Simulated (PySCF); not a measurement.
Be(GeH3)2 (BeGe2H6), SMILES [GeH3][Be][GeH3].

The structure is a stationary point at PBE-D3(BJ)/def2-SVP. The structure was generated by enumeration; whether it is a known compound was not checked.

The numbers are results of PBE/def2-TZVPD (PySCF), not measurements.

Symmetry labels are those of the subgroup C2 that the program uses (full group D3).

Computed valence orbital energies around the gap with their symmetry:
```tsv
orbital	symmetry	energy (eV)
HOMO−7	A	-13.50
HOMO−6	B	-13.41
HOMO−5	B	-8.17
HOMO−4	A	-8.17
HOMO−3	A	-8.08
HOMO−2	B	-8.08
HOMO−1	A	-7.77
HOMO	B	-6.48
LUMO	A	-2.61
LUMO+1	B	-2.61
LUMO+2	A	-0.98
LUMO+3	B	-0.09
```
